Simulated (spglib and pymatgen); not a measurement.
**SrMnO3: one structure**

```cif
data_Mn8O24Sr8
_chemical_formula_sum 'Sr8 Mn8 O24'
_space_group_name_H-M_alt 'C2221'
_space_group_IT_number 20
_space_group_name_Hall 'C 2c 2'
_cell_length_a 5.55126
_cell_length_b 9.57294
_cell_length_c 9.28912
_cell_angle_alpha 90.000
_cell_angle_beta 90.000
_cell_angle_gamma 90.000
loop_
_atom_site_label
_atom_site_type_symbol
_atom_site_symmetry_multiplicity
_atom_site_Wyckoff_symbol
_atom_site_fract_x
_atom_site_fract_y
_atom_site_fract_z
_atom_site_occupancy
Sr1 Sr 4 b 0.00000 0.66135 0.25000 1
Sr2 Sr 4 a 0.98008 0.00000 0.00000 1
Mn1 Mn 8 c 0.01847 0.33237 0.38784 1
O1 O 8 c 0.22613 0.40850 0.23267 1
O2 O 4 b 0.00000 0.17993 0.25000 1
O3 O 8 c 0.19705 0.75085 0.02133 1
O4 O 4 a 0.44585 0.00000 0.00000 1
```

**Question.** List the strongest reflections for neutron radiation (λ = 1.5401 Å).

**Answer.** Simulated powder pattern, neutron, λ = 1.5401 Å (kinematic, ideal powder, no thermal factors, coherent scattering alone; the 30 strongest lines at most, above 1 %, up to 2θ = 90°):

```
2θ (°)  d (Å)  I/Imax (%)    hkl
------  -----  ----------  -----
20.80   4.266         7.4  (111)
34.42   2.602          10  (113)
37.41   2.401          10  (220)
38.69   2.325          90  (221)
38.73   2.322          81  (004)
38.81   2.318          33  (041)
42.33   2.133         100  (222)
42.44   2.127          68  (042)
43.23   2.091         7.9  (114)
47.89   1.897          29  (223)
47.99   1.894         7.6  (043)
63.21   1.469          20  (225)
67.40   1.388         7.7  (400)
67.66   1.383          29  (260)
68.25   1.373         7.7  (401)
69.50   1.351          10  (136)
72.57   1.301          29  (226)
72.65   1.300          20  (046)
80.54   1.191          26  (404)
80.59   1.191          35  (441)
80.78   1.188          84  (264)
80.91   1.187          11  (081)
82.98   1.162          18  (442)
83.06   1.161          25  (227)
83.09   1.161         9.6  (008)
83.14   1.161          10  (047)
83.29   1.159          20  (082)
86.05   1.129         7.9  (118)
86.93   1.119          20  (443)
87.67   1.112          10  (405)
```

Structure: Materials Project mp-559975, relaxed with DFT. Analysis: spglib and pymatgen, 0.01 Å.
